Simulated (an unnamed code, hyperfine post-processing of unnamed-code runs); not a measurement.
# Fermi-contact shifts in NaCa3MgFeSi4O14

Aim: the shifts that the unpaired electrons of Fe give to the NMR lines of 23Na, 29Si and 25Mg in NaCa3MgFeSi4O14 at 340 K.

Method: DFT, PBEsol+U, plane-wave PAW, default files (PAW set soft_2), collinear spin, scalar-relativistic, in the unnamed code.

## 1. Starting point

The cell holds 24 atoms: 1 Fe, 3 Ca, 4 Si, 1 Mg, 1 Na and 14 O. Its edges and angles: a = 5.084 Å, b = 7.888 Å, c = 7.934 Å, α = 89.6°, β = 89.2°, γ = 89.3°.

The cell is a computed entry of the Materials Project; it need not be the form that is stable at ambient conditions. The atoms were relaxed beforehand at this level of theory at fixed cell, with all moments parallel.

## 2. Saturated spin state

The hyperfine field is read from the state with all Fe moments parallel, which stands for the saturated paramagnet. A Hubbard U holds the open shell closer to the ion than the plain functional does, which changes how much spin reaches the ligands.

Contents of input.yaml:

```yaml
crystal:
  lattice:
    - [5.084402, 0.0, 0.0]
    - [0.097017, 7.887902, 0.0]
    - [0.106581, 0.059583, 7.933427]
  atoms:
    - { symbol: Fe, position: [0.0074786514, 0.008497874, 0.0002137378], spin: 5.0 }
    - { symbol: Ca, position: [0.4789328482, 0.6508114458, 0.8235844079] }
    - { symbol: Ca, position: [0.5036592697, 0.1642372676, 0.6539999234] }
    - { symbol: Ca, position: [0.509798526, 0.3498763809, 0.1916436974] }
    - { symbol: Si, position: [0.0514019475, 0.8627217253, 0.6430738046] }
    - { symbol: Si, position: [0.9252694178, 0.3610617463, 0.8522408968] }
    - { symbol: Si, position: [0.0660046385, 0.1461125697, 0.3647483194] }
    - { symbol: Si, position: [0.9546778942, 0.6321060696, 0.1343385185] }
    - { symbol: Mg, position: [0.9978246201, 0.4936823253, 0.505257273] }
    - { symbol: Na, position: [0.5127136759, 0.8117221056, 0.3374893912] }
    - { symbol: O, position: [0.8139518904, 0.5060618555, 0.9903165827] }
    - { symbol: O, position: [0.1714341242, 0.9890410392, 0.4900800463] }
    - { symbol: O, position: [0.8310191842, 0.8205950127, 0.0879187334] }
    - { symbol: O, position: [0.2318663485, 0.3092593015, 0.4308218797] }
    - { symbol: O, position: [0.7830383468, 0.1850418036, 0.9218724152] }
    - { symbol: O, position: [0.1867148216, 0.6790529598, 0.6058914018] }
    - { symbol: O, position: [0.2095831707, 0.932432994, 0.8124002978] }
    - { symbol: O, position: [0.760660507, 0.4144806315, 0.6841739143] }
    - { symbol: O, position: [0.1968340161, 0.1084077185, 0.1764646666] }
    - { symbol: O, position: [0.8090020292, 0.5678287234, 0.3064348965] }
    - { symbol: O, position: [0.7368258583, 0.870346175, 0.6626186017] }
    - { symbol: O, position: [0.2388812604, 0.352777631, 0.8334437054] }
    - { symbol: O, position: [0.7522682281, 0.1688663517, 0.3716914298] }
    - { symbol: O, position: [0.2701607253, 0.6149792926, 0.1192814589] }
magnetization:
  spin_polarized: true
kpoints:
  mp_grid: { grid: [5, 3, 3] }
scf:
  lower_state_search: "off"
  occupations: { method: fermi_dirac, width: 0.02 }
hamiltonian:
  xc: pbesol
  hubbard: [{ species: Fe, l: d, u_eff: 4 }]
output:
  efg:
    contact_densities: true
    quadrupole_moments_barn: { Ca: -0.0408, Mg: 0.1994, Na: 0.104, O: -0.02558 }
  forces: false
  write_density: true
  write_potential: true
  elf: true
  volumetric_format: npy
```

The run is started by

```
$ dft run input.yaml --threads 4 --pin off --max-ram 16384MiB --backend cpu --events-out ev --progress --plain --runs-dir out
```

Numbers of over 12 decimals in the logs are rounded to 6 here.

The program printed:

```text
[a pick of lines, long numbers rounded; other set-up, energy and force rows are left out]
Functional definition: PBEsol
Crystal: 24 atoms, lattice volume = 318.172 Å³
Basis set: ecut = 420 eV, 6263 PW (Γ)
Symmetry: 1 space group operations
Magnetic group: BNS 1.1 (UNI 1), of the structure as read, at distance tolerance 6.8e-5 Å
k-points: 23 of 45 (time reversal used)
Functional: x = pbesol(κ = 0.804, μ = 0.123457), c = pbesol(β = 0.046)
SCF iter   1: F=—  HF=-23592.241142 eV  |F-HF|=—  |Δ(HF+E_count)|=         —  Δρ=4.48e-2 (↑3.67e-2 ↓4.48e-2)  dr2=2.49e1  dr2_m=5.03e-1  M=5.000 μB ∫|m|=5.002 μB  β_m=0.30  ethr=3.10e-3  ⟨swp⟩=10.8  Hψ=25946  notcnv=0  defer=221
preconditioner: auto → Resta (q_TF=auto, 2.445 Å⁻¹)  ε∞=3.9  [insulator: Δε(μ)=1.639 eV  Ē_g=14.212 eV  σ=0.020 eV  W_gap=1.00  n_scr=70 (ndim 8)  ℏωp=24.2 eV  f_vac=0.004  D(μ)=0.00/eV (n_scr^D=0)  ε∞_Penn≈3.9]
SCF iter   2: F=—  HF=-23587.618183 eV  |F-HF|=—  |Δ(HF+E_count)|=    4.62e0  Δρ=2.49e-2 (↑2.49e-2 ↓2.48e-2)  dr2=1.07e1  dr2_m=6.73e-2  M=5.000 μB ∫|m|=5.004 μB  β_m=0.30  ethr=3.10e-3  ⟨swp⟩=3.0  Hψ=10024  notcnv=0  defer=963
SCF iter   3: F=—  HF=-23584.719444 eV  |F-HF|=—  |Δ(HF+E_count)|=    2.90e0  Δρ=1.35e-2 (↑1.15e-2 ↓1.35e-2)  dr2=1.80e0  dr2_m=7.06e-2  M=5.000 μB ∫|m|=5.007 μB  β_m=0.30  ethr=3.10e-3  ⟨swp⟩=3.0  Hψ=8825  notcnv=0  defer=966
SCF iter   4: F=—  HF=-23584.403812 eV  |F-HF|=—  |Δ(HF+E_count)|=   3.16e-1  Δρ=7.39e-3 (↑7.16e-3 ↓7.39e-3)  dr2=3.79e-1  dr2_m=3.38e-2  M=5.000 μB ∫|m|=5.010 μB  β_m=1.00  ethr=1.09e-3  ⟨swp⟩=3.9  Hψ=8896  notcnv=0  defer=965
SCF iter   5: F=—  HF=-23584.425771 eV  |F-HF|=—  |Δ(HF+E_count)|=   2.20e-2  Δρ=2.83e-3 (↑2.83e-3 ↓2.56e-3)  dr2=8.01e-2  dr2_m=8.63e-4  M=5.000 μB ∫|m|=5.017 μB  β_m=0.30  ethr=2.30e-4  ⟨swp⟩=3.3  Hψ=7797  notcnv=0  defer=967
SCF iter   6: F=—  HF=-23584.437664 eV  |F-HF|=—  |Δ(HF+E_count)|=   1.19e-2  Δρ=1.59e-3 (↑8.53e-4 ↓1.59e-3)  dr2=1.31e-2  dr2_m=2.02e-3  M=5.000 μB ∫|m|=5.018 μB  β_m=0.30  ethr=4.86e-5  ⟨swp⟩=3.2  Hψ=8063  notcnv=0  defer=967
SCF iter   7: F=—  HF=-23584.441047 eV  |F-HF|=—  |Δ(HF+E_count)|=   3.38e-3  Δρ=8.62e-4 (↑7.70e-4 ↓8.62e-4)  dr2=5.30e-3  dr2_m=9.92e-4  M=5.000 μB ∫|m|=5.019 μB  β_m=0.58  ethr=7.97e-6  ⟨swp⟩=2.0  Hψ=6132  notcnv=0  defer=967
SCF iter   8: F=—  HF=-23584.448678 eV  |F-HF|=—  |Δ(HF+E_count)|=   7.63e-3  Δρ=1.24e-3 (↑3.11e-4 ↓1.24e-3)  dr2=7.15e-3  dr2_m=7.89e-4  M=5.000 μB ∫|m|=5.021 μB  β_m=0.51  ethr=3.21e-6  ⟨swp⟩=2.1  Hψ=8236  notcnv=0  defer=967
SCF iter   9: F=—  HF=-23584.448696 eV  |F-HF|=—  |Δ(HF+E_count)|=   1.81e-5  Δρ=1.96e-4 (↑1.96e-4 ↓1.47e-4)  dr2=3.29e-4  dr2_m=3.59e-5  M=5.000 μB ∫|m|=5.022 μB  β_m=0.68  ethr=3.21e-6  ⟨swp⟩=2.0  Hψ=8033  notcnv=0  defer=966
[...]
atom  17  O  V_zz =    +4.298352   η = 0.4184   by run symmetry: allowed   C_q = -2.6586 MHz
[...]
atom  18  O  V_zz =    +3.832156   η = 0.1510   by run symmetry: allowed   C_q = -2.3703 MHz
[...]
atom  19  O  V_zz =    +4.638660   η = 0.6516   by run symmetry: allowed   C_q = -2.8691 MHz
[...]
atom  20  O  V_zz =    +4.350153   η = 0.2308   by run symmetry: allowed   C_q = -2.6907 MHz
[...]
atom  21  O  V_zz =    +3.720114   η = 0.3408   by run symmetry: allowed   C_q = -2.3010 MHz
            electrostatic potential = -621.226703 V   contact ρ = 2142.966950 e/Å³   contact ρ_s (e/Å³): all electrons +0.013915, valence +0.021343
  atom  22  O  V_zz =    +3.818886   η = 0.3071   by run symmetry: allowed   C_q = -2.3621 MHz
            electrostatic potential = -621.236279 V   contact ρ = 2143.032575 e/Å³   contact ρ_s (e/Å³): all electrons +0.008468, valence +0.016017
  atom  23  O  V_zz =    +3.811601   η = 0.3047   by run symmetry: allowed   C_q = -2.3576 MHz
            electrostatic potential = -621.226910 V   contact ρ = 2142.798732 e/Å³   contact ρ_s (e/Å³): all electrons +0.001109, valence +0.005990
  atom  24  O  V_zz =    +3.984597   η = 0.3055   by run symmetry: allowed   C_q = -2.4646 MHz
            electrostatic potential = -621.122084 V   contact ρ = 2142.796972 e/Å³   contact ρ_s (e/Å³): all electrons +0.003807, valence +0.008910
--- Band table (eV; the first three rows and the last of 46) ---
  k-point 0 ↑: bands = ["-85.6330", "-66.9748", "-51.8548", "-51.6865", "-51.6617", "-44.3357", "-33.9408", "-33.9368", "-33.9224", "-33.2231", "-33.1308", "-33.0385", "-16.4383", "-16.4255", "-16.4091", "-15.0098", "-14.5772", "-14.5431", "-14.4214", "-14.3920", "-14.3560", "-14.3080", "-14.1944", "-14.1812", "-14.1541", "-13.6866", "-13.0214", "-12.9619", "-12.7401", "-12.6411", "-12.0550", "-12.0001", "-11.9486",  [...]
  k-point 1 ↑: bands = ["-85.6330", "-66.9748", "-51.8548", "-51.6865", "-51.6617", "-44.3357", "-33.9408", "-33.9368", "-33.9224", "-33.2231", "-33.1308", "-33.0385", "-16.4383", "-16.4256", "-16.4090", "-14.9907", "-14.6874", "-14.4799", "-14.4120", "-14.3832", "-14.3399", "-14.3152", "-14.2392", "-14.1719", "-14.0370", "-13.7870", "-13.0124", "-12.9733", "-12.7270", "-12.6347", "-12.0874", "-11.9782", "-11.9360",  [...]
  k-point 2 ↑: bands = ["-85.6330", "-66.9748", "-51.8548", "-51.6865", "-51.6617", "-44.3357", "-33.9408", "-33.9368", "-33.9224", "-33.2231", "-33.1308", "-33.0385", "-16.4383", "-16.4255", "-16.4090", "-14.9884", "-14.6857", "-14.4899", "-14.3998", "-14.3855", "-14.3579", "-14.3110", "-14.2234", "-14.1777", "-14.0416", "-13.7785", "-13.0548", "-12.9461", "-12.7014", "-12.6458", "-12.0787", "-12.0028", "-11.9175",  [...]
  k-point 22 ↓: bands = ["-80.7798", "-66.9744", "-47.0644", "-46.9650", "-46.9490", "-44.3354", "-33.9402", "-33.9363", "-33.9218", "-33.2217", "-33.1285", "-33.0367", "-16.4401", "-16.4248", "-16.4065", "-14.9764", "-14.6302", "-14.5233", "-14.4227", "-14.3720", "-14.3355", "-14.2999", "-14.1831", "-14.1607", "-13.9376", "-13.7536", "-12.9466", "-12.7920", "-12.4599", "-12.3650", "-12.0056", "-11.9201", "-11.8333", [...]
Occupation matrices written to <dir>
[key lines of the parts left out:]
SCF converged after 14 iterations
Magnetization: 5.0000 μB (85.0000 up, 80.0000 down)
Free energy (F): -23584.449597 eV
Fermi energy:    5.942312 eV
```

Elapsed: 26 s, on 4 threads of AMD EPYC 9R45 (Zen 5), shared host; peak memory 2 GiB; 1.7 min of CPU time.

The cell holds 5.00 μB on 1 Fe, so S = 2.50. The contact field is B = (2μ₀/3) μB ρ_s, 7.769 T for 1 e/Å³, and A_iso = γB/(2πS) sums over all ions. The valence part leaves out the polarisation of the shells that the files keep in the core (H has none; for Li and Na most or all inner electrons count as valence):

| site | atom | atoms in cell | links to Fe | field (T) | valence part (T) | A_iso (MHz) |
| --- | --- | --- | --- | --- | --- | --- |
| Na | 10 | 1 | 2 Fe through links of 105° (1) and 128° (1) | 0.0609 | 0.0591 | 0.274 |
| Si(1) | 5 | 1 | 1 Fe through links of 118° (1) | 0.734 | 0.746 | -2.49 |
| Si(2) | 6 | 1 | 1 Fe through links of 117° (1) | 0.718 | 0.730 | -2.43 |
| Si(3) | 7 | 1 | 1 Fe through links of 123° (1) | 0.778 | 0.792 | -2.63 |
| Si(4) | 8 | 1 | 1 Fe through links of 128° (1) | 0.988 | 1.00 | -3.35 |
| Mg | 9 | 1 | no Fe linked through a nearest anion | 0.160 | 0.158 | -0.166 |
| O(1) | 11 | 1 | no Fe within 3.2 Å | 0.420 | 0.493 | -0.971 |
| O(2) | 12 | 1 | no Fe within 3.2 Å | 0.370 | 0.432 | -0.855 |
| O(3) | 13 | 1 | bonded to 1 Fe at 1.87 Å | 4.22 | 6.22 | -9.76 |
| O(4) | 14 | 1 | no Fe within 3.2 Å | 0.176 | 0.273 | -0.406 |
| O(5) | 15 | 1 | bonded to 1 Fe at 1.90 Å | 3.85 | 5.60 | -8.90 |
| O(6) | 16 | 1 | no Fe within 3.2 Å | 0.135 | 0.210 | -0.313 |
| O(7) | 17 | 1 | bonded to 1 Fe at 1.90 Å | 3.74 | 5.51 | -8.63 |
| O(8) | 18 | 1 | no Fe within 3.2 Å | 0.157 | 0.239 | -0.362 |
| O(9) | 19 | 1 | bonded to 1 Fe at 1.89 Å | 4.07 | 5.83 | -9.39 |
| O(10) | 20 | 1 | no Fe within 3.2 Å | 0.211 | 0.308 | -0.488 |
| O(11) | 21 | 1 | no Fe within 3.2 Å | 0.108 | 0.166 | -0.250 |
| O(12) | 22 | 1 | no Fe within 3.2 Å | 0.0658 | 0.124 | -0.152 |
| O(13) | 23 | 1 | no Fe within 3.2 Å | 0.00862 | 0.0465 | -0.0199 |
| O(14) | 24 | 1 | no Fe within 3.2 Å | 0.0296 | 0.0692 | -0.0683 |
| Ca(1) | 2 | 1 | 1 Fe through links of 121° (1) | 0.0670 | 0.0785 | -0.0768 |
| Ca(2) | 3 | 1 | 2 Fe through links of 117 to 124° (2) | 0.173 | 0.189 | -0.198 |
| Ca(3) | 4 | 1 | 2 Fe through links of 112° (1) and 134° (1) | 0.206 | 0.224 | -0.236 |

Spin density in the ac plane at fractional y = 0.164, with atoms of Ca and Si and O within 0.2 Å of it.

Values in e/Å³, 21 rows by 14 columns, each cell a mean:
```
0.03 0.03 0.01 0.00 0.00 0.00 0.00 0.00 0.00 0.02 0.08 0.15 0.06 0.01
0.01 0.01 0.01 0.00 0.00 0.00 0.00 0.00 0.01 0.03 0.12 0.21 0.11 0.01
0.00 0.00 0.00 0.00 0.00 0.00 0.00 0.00 0.01 0.02 0.06 0.09 0.04 0.01
0.00 0.00 0.00 0.00 0.00 0.00 0.00 0.00 0.00 0.01 0.01 0.02 0.01 0.00
0.00 0.00 0.00 0.00 0.00 0.00 0.00 0.00 0.00 0.00 0.00 0.00 0.00 0.00
0.00 0.00 0.00 0.00 0.00 0.00 0.00 0.00 0.00 0.00 0.00 0.00 0.00 0.00
0.00 0.00 0.00 0.00 0.00 0.00 0.00 0.00 0.00 0.00 0.00 0.00 0.00 0.00
0.00 0.00 0.00 0.00 0.00 0.00 0.00 0.00 0.00 0.00 0.00 0.00 0.00 0.00
0.00 0.00 0.00 0.00 0.00 0.00 0.00 0.00 0.00 0.00 0.00 0.00 0.00 0.00
0.00 0.00 0.00 0.00 0.00 0.00 0.00 0.00 0.00 0.00 0.00 0.00 0.00 0.00
0.00 0.00 0.00 0.00 0.00 0.00 0.00 0.00 0.00 0.00 0.00 0.00 0.00 0.00
0.00 0.00 0.00 0.00 0.00 0.00 0.00 0.00 0.00 0.00 0.00 0.00 0.00 0.00
0.00 0.00 0.00 0.00 0.00 0.00 0.00 0.00 0.00 0.00 0.00 0.00 0.00 0.00
0.00 0.00 0.00 0.00 0.00 0.00 0.00 0.00 0.00 0.00 0.00 0.00 0.00 0.00
0.00 0.01 0.01 0.01 0.01 0.00 0.00 0.00 0.00 0.00 0.00 0.00 0.00 0.00
0.00 0.01 0.02 0.03 0.02 0.01 0.00 0.00 0.00 0.00 0.00 0.00 0.00 0.00
0.01 0.03 0.06 0.07 0.03 0.01 0.00 0.00 0.00 0.00 0.00 0.00 0.00 0.00
0.00 0.03 0.08 0.07 0.03 0.01 0.00 0.00 0.00 0.00 0.00 0.00 0.00 0.00
0.00 0.01 0.02 0.02 0.01 0.00 0.00 0.00 0.00 0.00 0.00 0.00 0.00 0.00
0.01 0.01 0.00 0.00 0.00 0.00 0.00 0.00 0.00 0.00 0.00 0.00 0.00 0.01
0.03 0.02 0.01 0.00 0.00 0.00 0.00 0.00 0.00 0.00 0.01 0.02 0.01 0.01
```
Columns run along a (5.1 Å), rows up along c (7.9 Å). Atoms in or near the plane, at fractional coordinates: Ca at (0.50, 0.65), Si at (0.07, 0.36), O at (0.78, 0.92), O at (0.75, 0.37).

No flip was run. Θ = 0 is used.

## 3. Cost against result

Spin transfer to the ligands hangs on how far the functional delocalises the open shell, so other levels show how much the fields depend on it.

Contact fields (T) with all moments parallel; times on 4 threads of AMD EPYC 9R45 (Zen 5), shared host. Each level takes the cutoff that its files ask for.

| level | moment (μB) | time | Na | Si(1) | Si(2) | Si(3) | Si(4) | Mg |
| --- | --- | --- | --- | --- | --- | --- | --- | --- |
| PBEsol +U Fe 4 eV | 5.00 | 26 s | 0.0609 | 0.734 | 0.718 | 0.778 | 0.988 | 0.160 |
| LDA +U Fe 3 eV | 5.00 | 19 s | 0.0619 | 0.729 | 0.708 | 0.766 | 0.978 | 0.168 |
| r2SCAN +U Fe 2.5 eV | 5.00 | 45 s | 0.0429 | 0.645 | 0.622 | 0.690 | 0.907 | 0.133 |

## 4. From fields to shifts

The shift is δ = B · g μB (S + 1) / (3 k_B (T − Θ)) with g = 2; at 340 K and Θ = 0 K one tesla gives 4610 ppm. The anisotropy is a sum over point dipoles on the Fe ions, scaled alike; on atoms bound to Fe, spin in their own p shell adds an anisotropy that this leaves out.

```
 site  nucleus  δ_iso (ppm)  reduced anisotropy (ppm)  asymmetry
   Na     23Na          281                      -567       0.77
Si(1)     29Si         3390                      1550       0.12
Si(2)     29Si         3310                      1570       0.14
Si(3)     29Si         3590                      1500       0.14
Si(4)     29Si         4550                      1470       0.14
   Mg     25Mg          735                      -330       0.08
 O(1)      17O         1940                      1160       0.39
 O(2)      17O         1710                      1180       0.34
 O(3)      17O        19500                      6390       0.10
 O(4)      17O          809                       432       0.41
 O(5)      17O        17800                      6100       0.12
 O(6)      17O          624                       455       0.51
 O(7)      17O        17200                      6100       0.11
 O(8)      17O          722                       430       0.38
 O(9)      17O        18700                      6130       0.11
O(10)      17O          974                       436       0.49
O(11)      17O          498                      1170       0.44
O(12)      17O          303                      1180       0.30
O(13)      17O           40                      1020       0.33
O(14)      17O          136                      1060       0.43
Ca(1)     43Ca          309                      -586       0.92
Ca(2)     43Ca          797                      -673       0.68
Ca(3)     43Ca          948                      -570       0.79
```

The reduced anisotropy is δ_zz − δ_iso, with zz the principal value farthest from δ_iso. The Weiss constant adds its own doubt: exchange couplings from semilocal functionals with a U can miss even their sign, and a Θ lower by 100 K would lower every shift by 23 %.

29Si MAS at 9.4 T (79.6 MHz), 62.5 kHz, 340 K; contact and dipolar shift alone, no orbital or quadrupolar part; lines under 1.5 % of the strongest are left out. NMR lines, with heights relative to the strongest:

```csv
position (ppm),label,intensity
1738.8,Si(2) -2,3.3
1814.2,Si(1) -2,3.2
2015.7,Si(3) -2,3.0
2524.2,Si(2) -1,39
2599.6,Si(1) -1,38
2801.1,Si(3) -1,36
2983.4,Si(4) -2,2.8
3309.6,Si(2) centre,93
3385.0,Si(1) centre,95
3586.5,Si(3) centre,98
3768.8,Si(4) -1,35
4095.1,Si(2) +1,21
4170.4,Si(1) +1,21
4371.9,Si(3) +1,21
4554.2,Si(4) centre,100
4880.5,Si(2) +2,11
4955.9,Si(1) +2,10
5157.3,Si(3) +2,10
5339.6,Si(4) +1,20
6125.1,Si(4) +2,9.3
```

## 5. What came out

```yaml
spin_of_fe: 2.50
23na_contact_shift_at_340_k_theta_0_k: 281 ppm
29si_contact_shift_at_340_k_theta_0_k: 3390, 3310, 3590, 4550 ppm
25mg_contact_shift_at_340_k_theta_0_k: 735 ppm
43ca_contact_shift_at_340_k_theta_0_k: 309, 797, 948 ppm
```

In words: At 340 K the Fe moments shift 23Na on Na by 281 ppm, 29Si on Si(1) by 3390 ppm, 29Si on Si(2) by 3310 ppm, 29Si on Si(3) by 3590 ppm, 29Si on Si(4) by 4550 ppm and 25Mg on Mg by 735 ppm, scaled with a pure Curie law. No Weiss constant was computed, so the shifts are given for a pure Curie law; each 30 K of Θ would move them by about 9 %. Over the levels shown that keep the moment, the field at Na runs from 0.0429 T (r2SCAN +U Fe 2.5 eV) to 0.0619 T (LDA +U Fe 3 eV). 1 further run of this session (trial settings, or flips that did not finish) is not shown. All this holds only well above the ordering temperature and the strongest exchange, neither of which is computed. The orbital (chemical) shift and the pseudocontact shift from g anisotropy are not included. For anions bound to the magnetic ion the point-dipole anisotropy lacks the spin in their own p orbitals, and their lines are broad and relax fast. On O(3), O(4), O(5), O(6), O(7) and O(8) and others total and valence fields differ by over a quarter of the total (by up to 4.4 times the total); that core part hangs on the functional and on the program's treatment of the cores, and where it exceeds the total neither size nor sign of the shift is settled. The dipole sum is for a spherical crystallite; bulk susceptibility, which broadens real lines, and quadrupolar couplings are left out.

[Logs are printed without paths, hosts, clocks, repeated set-up lines and the standing remarks that a program may print on its own settings, such as how far it seeks lower states.]

[Hosts, paths, dates, database ids (printed as entryN), source tags and the programs' standing remarks are cut or masked in the printed files.]
